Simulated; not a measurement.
Space group Fd-3m, origin choice 1 (No. 227); a = b = c = 6.2764 Å, α = β = γ = 90.00°

```json
[
 {"atom": "Zr", "site": "8a", "symmetry": "-43m", "x": "0.0000", "y": "0.0000", "z": "0.0000"}
]
```

Task: Generate every atomic position in the conventional cell.

Result: 8 atoms, in fractional coordinates:

```csv
atom,x,y,z
Zr,0.0000,0.0000,0.0000
Zr,0.0000,0.5000,0.5000
Zr,0.2500,0.2500,0.2500
Zr,0.2500,0.7500,0.7500
Zr,0.5000,0.0000,0.5000
Zr,0.5000,0.5000,0.0000
Zr,0.7500,0.2500,0.7500
Zr,0.7500,0.7500,0.2500
```

Cell and atoms are relaxed ones (PBE, not spin-polarised, no dispersion term). The cell is a decorated prototype, which may or may not be a known phase. Worked out with spglib and pymatgen to 0.01 Å.
